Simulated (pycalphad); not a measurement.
CALPHAD calculation (pycalphad, COST 507 light-alloy database (1999)), 1 atm. These are 1990s assessments: newer ones move some temperatures and phases. Phase fractions are per mole of atoms.

Give the equilibrium state of Sn-32.2Al (at.%) at 367 °C.


```
T = 640.00 K, P = 101325 Pa, N = 1 mol of atoms
G = -33651 J/mol, H = 15933 J/mol, S = 77.48 J/(mol K)  (SER reference)
chemical potentials (J/mol): Sn -39236, Al -21891
phase             fraction      x(Sn)      x(Al)
LIQUID              0.7422     0.9134     0.0866
FCC_A1              0.2578   0.000355     0.9996
```

Give the equilibrium state of Sn-32.2Al (at.%) at 87 °C.

BCT_A5, fraction 0.679, with 0.10 Al at.%; FCC_A1, fraction 0.321, with >99.99 Al at.%.

FCC_A1 is fcc; BCT_A5 is bct (Sn).
